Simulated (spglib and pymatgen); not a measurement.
Space group Pbam (No. 55); a = 5.8833 Å, b = 11.1908 Å, c = 4.8974 Å, α = β = γ = 90.00°

```tsv
atom	site	symmetry	x	y	z
Rb	4h	..m	0.3285	0.1340	0.5000
Te	4g	..m	0.3597	0.3969	0.0000
```

### Question
What layers does a cut along (110) meet, and what is the surface unit cell?

### Answer
Surface mesh 4.897 Å × 12.643 Å, angle 90.0°, area 61.92 Å². The stacking repeats (up to a lateral shift) every 5.207 Å. Layers (atoms within 0.1 Å grouped), per mesh:

| layer | height (Å) | atoms | gap to next (Å) |
|---|---|---|---|
| 1 | 0.00 | Rb | 0.39 |
| 2 | 0.39 | Rb | 1.14 |
| 3 | 1.53 | Te | 0.25 |
| 4 | 1.79 | Rb | 0.82 |
| 5 | 2.61 | Te | 0.39 |
| 6 | 2.99 | Te | 0.82 |
| 7 | 3.81 | Rb | 0.25 |
| 8 | 4.07 | Te | 1.14 |

Coordinates from mp-8360 of the Materials Project (computed, not measured). Analysis: spglib and pymatgen, 0.01 Å.
